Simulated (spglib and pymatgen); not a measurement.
**Ca₃PbSe₄ in Pmmm**

Space group Pmmm (No. 47); a = 4.245 Å, b = 6.026 Å, c = 8.523 Å, α = β = γ = 90.00°

| atom | site | symmetry | x | y | z |
|---|---|---|---|---|---|
| Ca | 2s | mm2 | 0.5000 | 0.0000 | 0.2519 |
| Ca | 1g | mmm | 0.0000 | 0.5000 | 0.5000 |
| Pb | 1e | mmm | 0.0000 | 0.5000 | 0.0000 |
| Se | 1c | mmm | 0.0000 | 0.0000 | 0.5000 |
| Se | 2t | mm2 | 0.5000 | 0.5000 | 0.2597 |
| Se | 1a | mmm | 0.0000 | 0.0000 | 0.0000 |

Question: Generate every atomic position in the conventional cell.

Answer: 8 atoms, in fractional coordinates:

```
atom       x       y       z
----  ------  ------  ------
Ca    0.5000  0.0000  0.2519
Ca    0.5000  0.0000  0.7481
Ca    0.0000  0.5000  0.5000
Pb    0.0000  0.5000  0.0000
Se    0.0000  0.0000  0.5000
Se    0.5000  0.5000  0.2597
Se    0.5000  0.5000  0.7403
Se    0.0000  0.0000  0.0000
```

Structure: Materials Project mp-1227810, relaxed with DFT. Analysis: spglib and pymatgen, 0.01 Å.
